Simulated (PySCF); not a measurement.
Gas-phase reaction: GeH2 + 3 HCl → GeHCl3 + 4 H

Computed with PySCF and rigid-rotor harmonic-oscillator thermochemistry at 1 bar. † marks an energy on the PBE0/def2-TZVP geometry and frequencies; other levels use their own. MP2 and CCSD(T) freeze the core. Open shells (unrestricted): H (multiplicity 2); the rest are closed-shell singlets. B3LYP is the form with VWN-RPA correlation. Ge: all electrons, no relativistic terms. GeH2: computed as isolated molecules; such fragments, hydroxides, amides, oligomers or adducts are transient or little studied in the gas. MP2 isn't extrapolated to the basis-set limit. CCSD(T) isn't extrapolated to the basis-set limit.

```
level                ΔH°(298 K), kJ
-------------------  --------------
B3LYP/def2-TZVP†                ___
BLYP/def2-TZVP†                 566
CCSD(T)/def2-SVP†               ___
CCSD(T)/def2-TZVPP†             525
M06-2X/def2-TZVP†               477
MP2/def2-SVP†                   ___
PBE/def2-SVP                    474
PBE0/def2-QZVP†                 497
r2SCAN/def2-TZVP†               482
LDA/def2-TZVP†                  ___
ωB97X-V/def2-TZVP†              499
```

Task: Some entries are withheld; supply them.

Result: 
- B3LYP/def2-TZVP†, ΔH°(298 K), kJ: 560
- CCSD(T)/def2-SVP†, ΔH°(298 K), kJ: 508
- MP2/def2-SVP†, ΔH°(298 K), kJ: 429
- LDA/def2-TZVP†, ΔH°(298 K), kJ: 535
